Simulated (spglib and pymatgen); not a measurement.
## NiPSe$_{3}$: a form to analyse

The cell below is in an arbitrary setting: basis, origin, orientation and order of atoms are not standard.

```yaml
crystal:
  lattice:
    - [-0.23353, -5.64227, -4.02086]
    - [3.72281, 11.40209, -4.26426]
    - [4.72693, 7.14698, 0.07990]
  atoms:
    - { symbol: Ni, position: [0.61924, 0.75241, 0.03849] }
    - { symbol: Ni, position: [0.28594, 0.41911, 0.03849] }
    - { symbol: P, position: [0.83980, 0.02935, 0.15131] }
    - { symbol: P, position: [0.06538, 0.14217, 0.92567] }
    - { symbol: Se, position: [0.10640, 0.52130, 0.52571] }
    - { symbol: Se, position: [0.15708, 0.00852, 0.55127] }
    - { symbol: Se, position: [0.46529, 0.80421, 0.60159] }
    - { symbol: Se, position: [0.79878, 0.65022, 0.55127] }
    - { symbol: Se, position: [0.74810, 0.16300, 0.52571] }
    - { symbol: Se, position: [0.43989, 0.36731, 0.47539] }
```

Determine the space group and list the independent atoms.

Monoclinic, point group 2/m, Pearson symbol mS20; the primitive cell holds 10 atoms. Sites, in one of the equivalent choices of origin:

Space group C2/m (No. 12); a = 6.1604 Å, b = 10.6768 Å, c = 6.9323 Å, α = γ = 90.00°, β = 107.18°

| atom | site | symmetry | x | y | z |
|---|---|---|---|---|---|
| Ni | 4g | 2 | 0.0000 | 0.3334 | 0.0000 |
| P | 4i | m | 0.0564 | 0.0000 | 0.1692 |
| Se | 4i | m | 0.2185 | 0.5000 | 0.2311 |
| Se | 8j | 1 | 0.2564 | 0.1792 | 0.2310 |

Coordinates from mp-1079754 of the Materials Project (computed, not measured). (spglib and pymatgen; tolerance 0.01 Å.)
